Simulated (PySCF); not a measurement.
Gas-phase reaction: GeCl3 + 3 ClF → GeF3 + 3 Cl2

Method: PySCF energies (xtb for GFN2) plus ideal-gas RRHO corrections (1 bar). † marks an energy on the PBE0/def2-TZVP geometry and frequencies; other levels use their own. MP2 freezes the core. 6-31G* has spherical d functions here. Open shells (unrestricted): GeCl3 (multiplicity 2), GeF3 (multiplicity 2); the rest are closed-shell singlets. GFN2 has no spin-polarisation term. B3LYP is the form with VWN-RPA correlation. Ge: all electrons, no relativistic terms. GeCl3, GeF3: computed as isolated molecules; such fragments, hydroxides, amides, oligomers or adducts are transient or little studied in the gas. MP2 isn't extrapolated to the basis-set limit; its ΔH°(298 K) is -327.8 kJ in def2-SVP and -349.2 kJ in def2-TZVPP. The harmonic model lacks anharmonicity and excited electronic states, which grow with temperature; levels with a mode under 35 cm⁻¹ are left out.

| level | ΔE electronic, kJ | ΔH°(298 K), kJ | ΔS°(298 K), J/K | ΔG°(1400 K), kJ |
|---|---|---|---|---|
| B3LYP/6-31G* | -292 | -291 | -22 | -260 |
| GFN2-xTB | -249 | -251 | -6 | -244 |
| HF/def2-TZVP† | -356 | -355 | -21 | -325 |
| MP2/def2-SVP† | -329 | -328 | -21 | -297 |
| PBE/def2-TZVP† | -310 | -309 | -21 | -278 |
| PBE0/def2-QZVP† | -327 | -326 | -21 | -296 |
| PBE0/def2-SVP† | -300 | -299 | -21 | -269 |
| LDA/def2-TZVP† | -314 | -313 | -21 | -282 |
| ωB97M-V/def2-TZVP† | -321 | -320 | -21 | -290 |
| ωB97X-V/def2-TZVP† | -321 | -321 | -21 | -290 |
ΔH° is lowest at HF/def2-TZVP† and highest at GFN2-xTB. No reference value is set beside these.
